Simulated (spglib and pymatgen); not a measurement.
Y$_{2}$S$_{3}$ in Pnma

Space group Pnma (No. 62); a = 10.6320 Å, b = 3.8693 Å, c = 10.5063 Å, α = 90.00°, β = 90.00°, γ = 90.00°

```
atom  site  symmetry       x       y       z
----  ----  --------  ------  ------  ------
Y       4c       .m.  0.4904  0.2500  0.1872
Y       4c       .m.  0.1918  0.7500  0.0046
S       4c       .m.  0.0463  0.2500  0.8731
S       4c       .m.  0.1188  0.7500  0.4449
S       4c       .m.  0.2273  0.2500  0.1952
```

The cell is strained by +3 % along [001]; perpendicular directions and fractional coordinates are kept.

### Question
Give the symmetry of the changed crystal and its independent sites.

### Answer
Orthorhombic, point group mmm (order 8, from 8), Pearson symbol oP20. (No energy is implied.) Sites in one of the equivalent settings:

Space group Pnma (No. 62); a = 10.632 Å, b = 3.869 Å, c = 10.821 Å, α = β = γ = 90.00°

| atom | site | symmetry | x | y | z |
|---|---|---|---|---|---|
| Y | 4c | .m. | 0.4904 | 0.2500 | 0.1872 |
| Y | 4c | .m. | 0.1918 | 0.7500 | 0.0046 |
| S | 4c | .m. | 0.0463 | 0.2500 | 0.8731 |
| S | 4c | .m. | 0.1188 | 0.7500 | 0.4449 |
| S | 4c | .m. | 0.2273 | 0.2500 | 0.1952 |

Structure: Materials Project mp-1188645, relaxed with DFT. (spglib and pymatgen; tolerance 0.01 Å.)
